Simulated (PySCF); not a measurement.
A structure optimised at PBE-D3(BJ)/def2-SVP, used in a PySCF frequency run:

```
O
C 1 1.4258
H 2 1.1152 1 109.93
H 2 1.1171 3 106.53 1 119.61
C 2 1.5190 3 110.31 4 119.61
H 5 1.1083 2 110.60 3 -178.47
H 5 1.1084 6 107.97 2 121.00
H 5 1.1087 6 108.52 7 117.36
Si 1 1.6757 2 122.87 3 71.55
O 9 1.6785 1 113.57 2 -67.12
H 10 0.9733 9 114.65 1 -67.55
H 9 1.4993 1 103.63 2 171.11
H 9 1.4997 12 113.60 1 119.86
```

Write its SMILES and formula.

CCO[SiH2]O, C₂H₈O₂Si

What are its rotational constants (standard atomic weights)?

11.050, 1.8159, 1.6836 GHz
